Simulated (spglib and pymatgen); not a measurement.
Ho(SiIr)$_{2}$ structure problem

A powder of Ho(SiIr)$_{2}$ is tetragonal.

Simulated powder pattern, Co Kα, λ = 1.79026 Å (kinematic, ideal powder, no thermal factors, no anomalous dispersion; the 18 strongest lines at most, above 1 %, up to 2θ = 90°):

```json
[
 {"2θ (°)": "20.87", "I/Imax (%)": "22"},
 {"2θ (°)": "27.58", "I/Imax (%)": "14"},
 {"2θ (°)": "36.34", "I/Imax (%)": "6.4"},
 {"2θ (°)": "40.96", "I/Imax (%)": "15"},
 {"2θ (°)": "42.28", "I/Imax (%)": "100"},
 {"2θ (°)": "42.48", "I/Imax (%)": "20"},
 {"2θ (°)": "52.33", "I/Imax (%)": "33"},
 {"2θ (°)": "56.94", "I/Imax (%)": "6.8"},
 {"2θ (°)": "57.11", "I/Imax (%)": "11"},
 {"2θ (°)": "60.17", "I/Imax (%)": "3.8"},
 {"2θ (°)": "60.48", "I/Imax (%)": "5.2"},
 {"2θ (°)": "68.52", "I/Imax (%)": "6.7"},
 {"2θ (°)": "69.60", "I/Imax (%)": "20"},
 {"2θ (°)": "77.16", "I/Imax (%)": "11"},
 {"2θ (°)": "77.59", "I/Imax (%)": "18"},
 {"2θ (°)": "80.99", "I/Imax (%)": "2.7"},
 {"2θ (°)": "84.05", "I/Imax (%)": "4.3"},
 {"2θ (°)": "88.82", "I/Imax (%)": "2.5"}
]
```

### Question
What lattice and cell parameters give these lines?

### Answer
Centring I, a = b = 4.0597 Å, c = 9.8837 Å, α = β = γ = 90.00°. Lines: 20.87° (002), 27.58° (101), 36.34° (110), 40.96° (103), 42.28° (112), 42.48° (004), 52.33° (200), 56.94° (202), 57.11° (114), 60.17° (211), 60.48° (105), 68.52° (213), 69.60° (204), 77.16° (220), 77.59° (116), 80.99° (222), 84.05° (215), 88.82° (206). The structure behind the pattern has space group I4/mmm (No. 139); the lines alone need not fix it.

Structure: Materials Project mp-567513, relaxed with DFT. (spglib and pymatgen; tolerance 0.01 Å.)
